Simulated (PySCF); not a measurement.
Gas-phase reaction: 2 C3H7 (n-propyl) + 2 C3H5 (allyl) ⇌ 3 C4H8 (cis-2-butene)

Method: PySCF energies plus ideal-gas RRHO corrections (1 bar). 'Table' is the NASA 1993 thermochemical table (part measured, part estimated). S°(298 K) at PBE0/def2-TZVP differs from the NASA 1993 table for C3H5 (allyl) (-17 J/mol/K), C4H8 (cis-2-butene) (-6 J/mol/K); whether the harmonic model or the table's entry is off was not settled. † marks an energy on the PBE0/def2-TZVP geometry and frequencies; other levels use their own. 6-31G* has spherical d functions here. Open shells (unrestricted): C3H7 (n-propyl) (multiplicity 2), C3H5 (allyl) (multiplicity 2); the rest are closed-shell singlets. B3LYP is the form with VWN-RPA correlation. No R ln 2 is added for the mirror-image form of C3H7 (n-propyl). The harmonic model lacks anharmonicity and excited electronic states, which grow with temperature; levels with a mode under 35 cm⁻¹ are left out. Internal rotation in C3H7 (n-propyl), C4H8 (cis-2-butene) is treated as a harmonic vibration of one conformer, which makes the entropy rough. The table's entry may be an old estimate for C3H7 (n-propyl), C3H5 (allyl), C4H8 (cis-2-butene) (not checked at source). Warning, spin contamination: C3H5 (allyl) (HF/def2-TZVP†).

```json
[
 {"level": "table", "ΔH°(298 K), kJ": "-561.2", "minus table": "-", "ΔG°(2000 K), kJ": "-76.8"},
 {"level": "B3LYP/6-31G*", "ΔH°(298 K), kJ": "-517.2", "minus table": "44.0", "ΔG°(2000 K), kJ": "-87.8"},
 {"level": "B3LYP/def2-TZVP†", "ΔH°(298 K), kJ": "-498.4", "minus table": "62.8", "ΔG°(2000 K), kJ": "-71.3"},
 {"level": "HF/def2-TZVP†", "ΔH°(298 K), kJ": "-284.1", "minus table": "277.1", "ΔG°(2000 K), kJ": "142.9"},
 {"level": "M06-2X/def2-TZVP†", "ΔH°(298 K), kJ": "-560.0", "minus table": "1.2", "ΔG°(2000 K), kJ": "-133.0"},
 {"level": "PBE/def2-SVP", "ΔH°(298 K), kJ": "-545.8", "minus table": "15.4", "ΔG°(2000 K), kJ": "-120.2"},
 {"level": "PBE/def2-TZVP†", "ΔH°(298 K), kJ": "-526.1", "minus table": "35.1", "ΔG°(2000 K), kJ": "-99.1"},
 {"level": "PBE0/def2-QZVP†", "ΔH°(298 K), kJ": "-510.6", "minus table": "50.6", "ΔG°(2000 K), kJ": "-83.6"},
 {"level": "PBE0/def2-SVP†", "ΔH°(298 K), kJ": "-525.4", "minus table": "35.8", "ΔG°(2000 K), kJ": "-98.3"},
 {"level": "r2SCAN/def2-TZVP†", "ΔH°(298 K), kJ": "-466.3", "minus table": "94.9", "ΔG°(2000 K), kJ": "-39.2"},
 {"level": "LDA/def2-TZVP†", "ΔH°(298 K), kJ": "-637.0", "minus table": "-75.8", "ΔG°(2000 K), kJ": "-210.0"}
]
```
